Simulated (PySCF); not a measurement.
Gas-phase reaction: 2 Si(NH₂)₄ = 2 H₃SiNH₂ + 3 N₂H₂

Energies from PySCF, thermal terms from the rigid-rotor harmonic-oscillator model, ideal gas at 1 bar. † marks an energy on the PBE0/def2-TZVP geometry and frequencies; other levels use their own. MP2 freezes the core. 6-31G* has spherical d functions here. All species are closed-shell singlets. B3LYP is the form with VWN-RPA correlation. Si(NH₂)₄, H₃SiNH₂: computed as isolated molecules; such fragments, hydroxides, amides, oligomers or adducts are transient or little studied in the gas. MP2 isn't extrapolated to the basis-set limit; its ΔH°(298 K) is 1135.0 kJ in def2-SVP and 1299.6 kJ in def2-TZVPP. The harmonic model lacks anharmonicity and excited electronic states, which grow with temperature; levels with a mode under 35 cm⁻¹ are left out. Internal rotation in Si(NH₂)₄, H₃SiNH₂ is treated as a harmonic vibration of one conformer, which makes the entropy rough.

```json
[
 {"level": "B3LYP/6-31G*", "ΔE electronic, kJ": "1110", "ΔH°(298 K), kJ": "1048", "ΔS°(298 K), J/K": "510", "ΔG°(800 K), kJ": "655"},
 {"level": "HF/6-31G*", "ΔE electronic, kJ": "1131", "ΔH°(298 K), kJ": "1075", "ΔS°(298 K), J/K": "519", "ΔG°(800 K), kJ": "675"},
 {"level": "M06-2X/def2-TZVP†", "ΔE electronic, kJ": "1349", "ΔH°(298 K), kJ": "1286", "ΔS°(298 K), J/K": "510", "ΔG°(800 K), kJ": "894"},
 {"level": "MP2/def2-SVP†", "ΔE electronic, kJ": "1198", "ΔH°(298 K), kJ": "1135", "ΔS°(298 K), J/K": "510", "ΔG°(800 K), kJ": "743"},
 {"level": "MP2/def2-TZVPP†", "ΔE electronic, kJ": "1362", "ΔH°(298 K), kJ": "1300", "ΔS°(298 K), J/K": "510", "ΔG°(800 K), kJ": "907"},
 {"level": "PBE/def2-SVP", "ΔE electronic, kJ": "1135", "ΔH°(298 K), kJ": "1073", "ΔS°(298 K), J/K": "497", "ΔG°(800 K), kJ": "692"},
 {"level": "PBE/def2-TZVP†", "ΔE electronic, kJ": "1214", "ΔH°(298 K), kJ": "1151", "ΔS°(298 K), J/K": "510", "ΔG°(800 K), kJ": "759"},
 {"level": "PBE0/def2-SVP†", "ΔE electronic, kJ": "1214", "ΔH°(298 K), kJ": "1151", "ΔS°(298 K), J/K": "510", "ΔG°(800 K), kJ": "759"},
 {"level": "PBE0/def2-TZVP", "ΔE electronic, kJ": "1288", "ΔH°(298 K), kJ": "1225", "ΔS°(298 K), J/K": "510", "ΔG°(800 K), kJ": "832"},
 {"level": "ωB97X-V/def2-TZVP†", "ΔE electronic, kJ": "1277", "ΔH°(298 K), kJ": "1214", "ΔS°(298 K), J/K": "510", "ΔG°(800 K), kJ": "822"}
]
```
ΔH° is lowest at B3LYP/6-31G* and highest at MP2/def2-TZVPP†. No reference value is set beside these.
